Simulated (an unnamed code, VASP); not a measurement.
# Cross-check of GaO (Ga2O2 monolayer) between VASP and the unnamed code

One calculation is typed for both programs; each brings its own data sets. How far apart do they land? Of the first pair: The structure shown is the start of the unnamed-code relaxation below; VASP solves that cell, so the two are compared at the walk's first step.

Method: plane waves, with VASP 6.6.1 beside it; PBE with D3(BJ), in the unnamed code.

### Step 1. The starting structure

The cell holds 4 atoms: 2 O and 2 Ga. Its edges and angles: a = 2.980 Å, b = 2.980 Å, c = 39.200 Å, α = 90.0°, β = 90.0°, γ = 120.0°. Vacuum lies along c.

Coordinates:

```cif
data_structure
_symmetry_space_group_name_H-M 'P 1'
_symmetry_Int_Tables_number 1
_cell_length_a 2.9796
_cell_length_b 2.9796
_cell_length_c 39.1998
_cell_angle_alpha 90.000
_cell_angle_beta 90.000
_cell_angle_gamma 120.000
_cell_volume 301.39
loop_
_atom_site_label
_atom_site_type_symbol
_atom_site_fract_x
_atom_site_fract_y
_atom_site_fract_z
_atom_site_occupancy
O1 O 0.33333 0.66667 0.44771 1
O2 O 0.33333 0.66667 0.55229 1
Ga3 Ga 0.00000 0.00000 0.46888 1
Ga4 Ga 0.00000 0.00000 0.53112 1
```

### Step 2. The unnamed code: relaxation, PBE with D3(BJ)

The unnamed code runs on its default PAW (the set named soft_2) files.

The two programs are compared at the cell with which this relaxation starts, whose forces are those of its first step.

input.yaml

```yaml
crystal:
  lattice:
    - [2.9796, 0.0, 0.0]
    - [-1.4898, 2.5804092931, 0.0]
    - [0.0, 0.0, 39.1998328572]
  atoms:
    - { symbol: O, position: [0.3333333333, 0.6666666667, 0.4477059906] }
    - { symbol: Ga, position: [0.0, 0.0, 0.4688774183] }
    - { symbol: Ga, position: [0.0, 0.0, 0.5311225817] }
    - { symbol: O, position: [0.3333333333, 0.6666666667, 0.5522940094] }
  periodic: [true, true, false]
kpoints:
  mp_grid: { grid: [12, 12, 1] }
hamiltonian:
  xc: pbe
  dispersion: d3bj
scf:
  occupations: { method: fermi_dirac, width: 0.05 }
  convergence: { dr2_threshold: 1.0e-09 }
relax:
  f_tol: 0.004
  max_steps: 90
  cell: {}
output:
  write_potential: true
  write_density: true
  volumetric_format: npy
```

Command:

```
$ dft run input.yaml --threads 4 --pin off --max-ram 6144MiB --backend cpu --events-out ev --progress --plain --runs-dir out
```

Numbers of over 12 decimals in the logs are rounded to 6 here.

Output:

```text
Warning: relax.cell: scf.convergence.dr2_threshold = 1e-9 eV is looser than the 2.01201893027e-10 eV advised for a relaxation that steers and ends on the stress (1e-10 eV for each atom of the cell: 4, times the square of relax.cell.stress_2d_tol = 0.05 N/m over 14.1 Å (the atoms' height at the walk's start and 5 Å past either face), 3.546e-2 GPa, over a crystal's default 0.05). What an SCF threshold leaves in a stress goes as its square root, and in the free energy as the threshold itself, and one threshold admits the most on a small cell: [figures from the program's tests cut] Set scf.convergence.dr2_threshold to 2.01201893027e-10 eV or tighter. [rest of the remark cut]
Engine: dft, x86_64-unknown-linux-gnu
Pseudopotentials: kind: paw
Pseudopotential: O, paw, valence charge 6, recommended cutoff 420 eV (normal), O.paw
Pseudopotential: Ga, paw, valence charge 13, recommended cutoff 420 eV (normal), Ga.paw
Functional definition: PBE
  parameter kappa = 0.804
  parameter beta = 0.066725
  exchange = pbe_x(kappa = kappa, mu = beta*pi^2/3)
  correlation = pbe_c(beta = beta)
Crystal: 4 atoms, lattice volume = 301.391 Å³
Basis set: ecut = 420 eV, 5735 PW (Γ), exchange–correlation on 40×40×540 points (8 copies of the dense FFT grid, shifted against one another)
Bands: 23, of which v1, the nominal top of the filled ones, is band 19 counted from 1 (18 counted from 0)
Symmetry: 12 space group operations
Space group: P-6m2 (ITA 187), of the structure as read, at distance tolerance 6.7e-5 Å
k-points: 19 of 144 (time reversal used)
Non-local potential: O, projectors of the file, l = 0: 2, l = 1: 2, l = 2: 1
Non-local potential: Ga, projectors of the file, l = 0: 2, l = 1: 2, l = 2: 3, l = 3: 1
PAW form: soft (Blöchl's): semilocal exchange-correlation on the pseudo side does not see the compensation charge
PAW one-centre angular grid: O, 110 points (default); XC on 64 Gauss nodes
PAW one-centre angular grid: Ga, 590 points (default); XC on 64 Gauss nodes
Initial density: superposition of atomic densities (neutral atoms: chi_scale 0, normalization atom), corrected by the library's trained network
Initial wavefunctions: pseudopotential atomic-orbital guess
Functional: x = pbe(κ = 0.804, μ = 0.219515), c = pbe(β = 0.066725)
SCF iter   1: F=—  HF=-8702.099847 eV  |F-HF|=—  |Δ(HF+E_count)|=         —  Δρ=3.04e-3  dr2=3.10e-2  ethr=1.77e-3  ⟨swp⟩=11.6  Hψ=3056  notcnv=0
preconditioner: auto → Resta (q_TF=auto, 1.932 Å⁻¹)  ε∞=1.6  [insulator: Δε(μ)=2.368 eV  Ē_g=16.412 eV  σ=0.050 eV  W_gap=1.00  n_scr=24 (ndim 8)  ℏωp=13.2 eV  f_vac=0.817  D(μ)=0.00/eV (n_scr^D=0)  ε∞_Penn≈1.6  vacuum switching on, ρ_ref=2.0e-2 e/Å³]
SCF iter   2: F=—  HF=-8702.097640 eV  |F-HF|=—  |Δ(HF+E_count)|=   2.21e-3  Δρ=2.27e-3  dr2=1.49e-2  ethr=8.15e-5  ⟨swp⟩=3.2  Hψ=1189  notcnv=0
SCF iter   3: F=—  HF=-8702.094661 eV  |F-HF|=—  |Δ(HF+E_count)|=   2.98e-3  Δρ=6.58e-4  dr2=6.59e-4  ethr=3.92e-5  ⟨swp⟩=3.4  Hψ=872  notcnv=0
SCF iter   4: F=—  HF=-8702.095566 eV  |F-HF|=—  |Δ(HF+E_count)|=   9.05e-4  Δρ=6.63e-5  dr2=9.03e-6  ethr=1.73e-6  ⟨swp⟩=4.3  Hψ=1151  notcnv=0
SCF iter   5: F=—  HF=-8702.095562 eV  |F-HF|=—  |Δ(HF+E_count)|=   3.85e-6  Δρ=2.41e-5  dr2=1.30e-6  ethr=2.38e-8  ⟨swp⟩=3.6  Hψ=1200  notcnv=0
SCF iter   6: F=—  HF=-8702.095578 eV  |F-HF|=—  |Δ(HF+E_count)|=   1.61e-5  Δρ=1.24e-5  dr2=2.71e-7  ethr=3.42e-9  ⟨swp⟩=2.5  Hψ=944  notcnv=0
SCF iter   7: F=—  HF=-8702.095578 eV  |F-HF|=—  |Δ(HF+E_count)|=   6.98e-8  Δρ=2.30e-6  dr2=1.08e-8  ethr=7.13e-10  ⟨swp⟩=2.8  Hψ=918  notcnv=0
SCF iter   8: F=-8702.095578 eV  HF=-8702.095578 eV  |F-HF|=4.50e-9  |Δ(HF+E_count)|=   3.37e-8  Δρ=3.54e-7  dr2=2.42e-10  ethr=2.63e-12  ⟨swp⟩=12.6  Hψ=4001  notcnv=0
SCF 1 converged in 8 iterations: F = -8702.095578 eV  dr2 = 2.42e-10
  greatest PAW one-centre occupation: 0.996 electrons in one spin orbital (limit 2), on the Ga atom at site 2 (counted from 0), in its partial waves of l = 2
relax step   1: F+E_penalty+E_count = -8702.09557810 eV  Δ(F+E_penalty+E_count) = +0.000e0 eV  max|allowed force component| = 7.354e-1 eV/Å  Δτ_max = 0.0000 Å  P = +5.945 N/m  Ω = 301.391 Å³  fix = [c, alpha, beta]  reactions: c +0.000 N/m  (8 SCF iters, accepted)
[...]
relax step   6: F+E_penalty+E_count = -8702.23611721 eV  Δ(F+E_penalty+E_count) = +2.712e-4 eV  max|allowed force component| = 1.303e-3 eV/Å  Δτ_max = 0.0025 Å  P = +0.025 N/m  Ω = 322.640 Å³  energy of the carried Pulay correction = -6.113e-4 eV  fix = [c, alpha, beta]  reactions: c +0.000 N/m  (7 SCF iters, accepted)
[...]
relax step   7: F+E_penalty+E_count = -8702.23676366 eV  Δ(F+E_penalty+E_count) = -6.465e-4 eV  max|allowed force component| = 1.406e-3 eV/Å  Δτ_max = 0.0000 Å  P = +0.030 N/m  Ω = 322.640 Å³  fix = [c, alpha, beta]  reactions: c +0.000 N/m  stress off target by 2.97e-2 N/m on what of the cell is left free  SCF on the basis re-selected at this cell (its energy is not comparable with the rows above)  (7 SCF iters)
basis re-selected at this cell: Δ(F+E_penalty+E_count) = -6.465e-4 eV, ΔP = +0.005 N/m vs the last step (what re-selecting the basis moved, of the pressure what is left beyond the Pulay correction that the steps carried, after the strain that the cell walked since its last selection, with what the two solves' SCF thresholds leave and, on support functions, any second-order correction that the steps lacked; it is no m [...]
WARN: The output density's exchange-correlation potential varies sharply where the density is thin. Do not read a vacuum level from v_tot or v_xc, or from such a field of the output density. On a cell that repeats whose density bears no net charge and no dipole along the vacuum's axis use v_es (v_loc + v_h of the components); under efield.dipole_correction with no amplitude use v_es + v_field, which holds any externa [...]
SCF converged after 7 iterations
an eigenvalue changed by more than its tolerance at an iteration that met the thresholds in force, so the SCF went on 2 times, its first undamped step at iteration 6: the last check found none over its tolerance
Free energy (F): -8702.236764 eV
Harris-Foulkes:  -8702.236764 eV  (|F-HF|=1.82e-12)
Internal energy: -8702.236764 eV  (E = F + TS)
E sigma→0 (E₀):  -8702.236764 eV
Fermi energy:    -6.051267 eV
--- Per-component energies (eV) ---
  E_band       = -652.302742
  E_kinetic    = 580.193890
  E_local      = -131216.896594  (includes V_loc(G=0)·N_el)
  E_nonlocal   = 952.777941
  E_hartree    = 65119.928411
  E_xc         = -283.547055
  E_vxc        = -301.699567  (∫ρ·V_xc dr)
  E_paw        = -4301.280210  (= ΣΔE_a)
  E_vpaw       = -906.540068  (= ΣTr[D̂ρ^β])
  E_aug_tail   = 0.004654  (compensation charges beyond the density's cutoff)
  E_ewald      = 60447.129475
  E_disp       = -0.547275  (pairwise vdW)
  E_smearing   = -0.000000  (= −TS)
  E_closure    = 0.000000  (closes the sum)
  Σ components = -8702.236764   (vs F -8702.236764, Δ=0.00e0)
--- Forces (eV/Å), atoms counted from 1 ---
  atom   1  O     -0.00000000     0.00000000    -0.00123037
  atom   2  Ga    -0.00000000     0.00000000     0.00140597
  atom   3  Ga    -0.00000000     0.00000000    -0.00140597
  atom   4  O     -0.00000000     0.00000000     0.00123037
  max |Σ_I F_I| component: 2.13e-16 eV/Å
--- 2D stress c σ (N/m, compression-positive) ---
        0.029720       0.000000       0.000000
        0.000000       0.029720       0.000000
        0.000000       0.000000       0.000000
  P = ½ c Tr σ = 0.0297 N/m
--- Band table (eV; the first three rows and the last of 19) ---
  k-point 0: bands = [... 15 lower, -8.9309, -8.8927, -8.8927, -7.5638, -5.2916, -2.3699, -0.3022, -0.1760]
  k-point 1: bands = [... 15 lower, -9.2475, -9.0098, -8.9653, -7.4256, -4.8939, -2.0949, -0.1770, -0.0246]
  k-point 2: bands = [... 15 lower, -9.6937, -9.2209, -9.1595, -7.2220, -4.0433, -1.4840, 0.1837, 0.4280]
  k-point 18: bands = [... 15 lower, -11.5812, -9.4943, -9.0490, -6.9955, -3.2501, -1.2823, -0.2654, 0.9725]
  the weakly bound empty levels are not read free of the cell's end (no_gap_told)
--- Relaxed structure (5 steps of the walk, 5 accepted, 2 SCFs on fresh bases) ---
  F+E_penalty+E_count = -8702.23676366 eV   max|allowed force component| = 1.406e-3 eV/Å   (the final SCF, on the basis selected at the relaxed cell)
  cell:  # Å, volume = 322.6404 Å³
    - [3.082847, 0.0, 0.0]
    - [-1.541424, 2.669824, 0.0]
    - [0.0, 0.0, 39.1998328572]
  atoms:
    - { symbol: O, position: [0.333333, 0.666667, 0.449365] }
    - { symbol: Ga, position: [0, -3.7007434155248937e-17, 0.468218] }
    - { symbol: Ga, position: [0, -3.7007434155248937e-17, 0.531782] }
    - { symbol: O, position: [0.333333, 0.666667, 0.550635] }
```

Wall time 20 s (4 threads of Intel Xeon Platinum 8488C (Sapphire Rapids), shared host); peak memory 0.7 GiB.

In the SCF lines HF is the Harris–Foulkes energy and dr2 the Hartree energy of the density residual, in eV; the loop may stop once dr2 is under the threshold and the program's other checks hold. Hψ counts applications of the Hamiltonian.

### Step 3. VASP: single point, PBE with D3(BJ), start cell, pair 1

The same cell, functional, mesh and smearing now go to VASP, with its own data sets.

Lines of VASP's logs that name or quote its potential files are left out.

INCAR

```
SYSTEM = GaO
PREC = Accurate
ENCUT = 520
EDIFF = 1E-06
NELM = 120
ISMEAR = -1
SIGMA = 0.05
LREAL = .FALSE.
ALGO = Normal
GGA = PE
IVDW = 12
NBANDS = 25
LORBIT = 11
LWAVE = .FALSE.
LCHARG = .FALSE.
ISIF = 2
LDIPOL = .TRUE.
IDIPOL = 3
DIPOL = 0.5 0.5 0.5
LVHAR = .TRUE.
LASPH = .TRUE.
GGA_COMPAT = .FALSE.
EFERMI = MIDGAP
NELMDL = -8
```

POSCAR

```
GaO
1.0
    2.9796000000      0.0000000000      0.0000000000
   -1.4898000000      2.5804090000      0.0000000000
    0.0000000000      0.0000000000     39.1998330000
O Ga
2 2
Direct
    0.3333333979      0.6666667958      0.4477059890
    0.3333333979      0.6666667958      0.5522940110
    0.0000000000      0.0000000000      0.4688774057
    0.0000000000      0.0000000000      0.5311225688
```

KPOINTS

```
Automatic mesh
0
Gamma
12 12 1
0 0 0
```

PAW data sets: O and Ga_d (PBE family, release 64).

Command:

```
$ mpirun -np 1 vasp_std
```

Output:

```text
[banner, memory and clock lines left out]
running    1 mpi-ranks, on    1 nodes
 distrk:  each k-point on    1 cores,    1 groups
 distr:  one band on    1 cores,    1 groups

 POSCAR found type information on POSCAR O Ga
 POSCAR found :  2 types and       4 ions
 LDA part: xc-table for (Slater+PW92), standard interpolation
 POSCAR, INCAR and KPOINTS ok, starting setup
 FFT: planning ... GRIDC
 FFT: planning ... GRID_SOFT
 FFT: planning ... GRID
 WAVECAR not read
 entering main loop
       N       E                     dE             d eps       ncg     rms          rms(c)
DAV:   1     0.307290005321E+03    0.30729E+03   -0.17505E+04  1118   0.139E+03
DAV:   2     0.308835752160E+02   -0.27641E+03   -0.26493E+03  1312   0.316E+02
DAV:   3    -0.219681163062E+02   -0.52852E+02   -0.52396E+02  1182   0.139E+02
DAV:   4    -0.243564390361E+02   -0.23883E+01   -0.23831E+01  1460   0.359E+01
DAV:   5    -0.243773660091E+02   -0.20927E-01   -0.20918E-01  1243   0.309E+00
DAV:   6    -0.243779124601E+02   -0.54645E-03   -0.54639E-03  1492   0.554E-01
DAV:   7    -0.243779177189E+02   -0.52588E-05   -0.52581E-05  1308   0.504E-02
DAV:   8    -0.243779178850E+02   -0.16609E-06   -0.16662E-06   964   0.101E-02    0.105E+01
DAV:   9    -0.213275848428E+02    0.30503E+01   -0.15110E+01  1659   0.486E+01    0.392E+00
DAV:  10    -0.212937584923E+02    0.33826E-01   -0.13695E+00  1095   0.105E+01    0.234E+00
DAV:  11    -0.212825837171E+02    0.11175E-01   -0.37035E-01  1354   0.480E+00    0.849E-01
DAV:  12    -0.212680439545E+02    0.14540E-01   -0.72149E-02  1420   0.349E+00    0.174E-01
DAV:  13    -0.212680542238E+02   -0.10269E-04   -0.84650E-03  1231   0.788E-01    0.579E-02
DAV:  14    -0.212679010156E+02    0.15321E-03   -0.14597E-03  1268   0.360E-01    0.654E-02
[...]
DAV:  19    -0.212680883715E+02   -0.51501E-04   -0.19023E-05  1354   0.445E-02    0.445E-03
DAV:  20    -0.212681402958E+02   -0.51924E-04   -0.30032E-06  1012   0.125E-02    0.434E-03
DAV:  21    -0.212681630549E+02   -0.22759E-04   -0.18909E-06   949   0.173E-02    0.146E-03
DAV:  22    -0.212681766298E+02   -0.13575E-04   -0.14204E-06   934   0.593E-03    0.115E-03
DAV:  23    -0.212681805729E+02   -0.39431E-05   -0.14779E-07   943   0.234E-03    0.527E-04
DAV:  24    -0.212681832546E+02   -0.26817E-05   -0.65056E-08   861   0.162E-03    0.120E-04
DAV:  25    -0.212681843102E+02   -0.10556E-05   -0.22001E-08   881   0.113E-03    0.557E-05
DAV:  26    -0.212681847484E+02   -0.43815E-06   -0.92642E-09   816   0.588E-04
   1 F= -.21853694E+02 E0= -.21853694E+02  d E =-.382528E-10
```

Hardware: 1 MPI rank of Intel Xeon Platinum 8375C at 2.90GHz (Ice Lake), shared host.

(Part 1 of 2 ends here.)

[Lines on the potential files, build, host, timing and source positions are cut from VASP's logs without a mark.]

[Logs are printed without paths, hosts, clocks, repeated set-up lines and the standing remarks that a program may print on its own settings, such as how far it seeks lower states.]

[Hosts, paths, dates, database ids (printed as entryN), source tags and the programs' standing remarks are cut or masked in the printed files.]

[VASP runs that did not converge can be left out without a line of their own.]
